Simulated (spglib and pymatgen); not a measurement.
Total pair distribution g(r) of the ideal crystal, all pairs weighted alike, broadened by a Gaussian of σ = 0.08 Å:

(r (Å), g(r)): (1.7, 0.00); (1.8, 0.11); (1.9, 0.73); (2.0, 1.52); (2.1, 1.33); (2.2, 1.39); (2.3, 0.89); (2.4, 0.36); (2.5, 0.92); (2.6, 1.15); (2.7, 0.94); (2.8, 2.20); (2.9, 2.27); (3.0, 0.93); (3.1, 1.03); (3.2, 1.14); (3.3, 0.87); (3.4, 0.97); (3.5, 1.50); (3.6, 1.34); (3.7, 0.56); (3.8, 0.36); (3.9, 0.20); (4.0, 0.32); (4.1, 0.91); (4.2, 1.26); (4.3, 1.28); (4.4, 1.11); (4.5, 0.67); (4.6, 0.58); (4.7, 0.85); (4.8, 1.38); (4.9, 1.77); (5.0, 1.79); (5.1, 1.36); (5.2, 0.84); (5.3, 0.78); (5.4, 0.61); (5.5, 0.43); (5.6, 0.52); (5.7, 1.00); (5.8, 1.51); (5.9, 1.35); (6.0, 1.02)

Problem. To which candidate does the pair distribution belong?
A) Sr2ErMoO6, P2₁/c (No. 14), a = 5.8070 Å, b = 5.8827 Å, c = 10.1165 Å, α = γ = 90.00°, β = 124.56°
B) Sr3ErRhO6, R-3c, hexagonal axes (No. 167), a = b = 9.8659 Å, c = 11.3845 Å, α = β = 90.00°, γ = 120.00°
C) Sr2CaMoO6, Fm-3m (No. 225), a = b = c = 8.3536 Å, α = β = γ = 90.00°
D) Sr2ErBiO6, P2₁/c (No. 14), a = 5.9262 Å, b = 6.0494 Å, c = 10.3152 Å, α = γ = 90.00°, β = 124.99°

Solution. A, Sr2ErMoO6, P2₁/c (No. 14), a = 5.8070 Å, b = 5.8827 Å, c = 10.1165 Å, α = γ = 90.00°, β = 124.56°

Other candidates: Sr2CaMoO6, DFT-relaxed, Materials Project mp-18962; Sr2ErBiO6, DFT-relaxed, Materials Project mp-1208875; Sr3ErRhO6, DFT-relaxed, Materials Project mp-17149.

Coordinates from mp-18744 of the Materials Project (computed, not measured). Analysis: spglib and pymatgen, 0.01 Å.
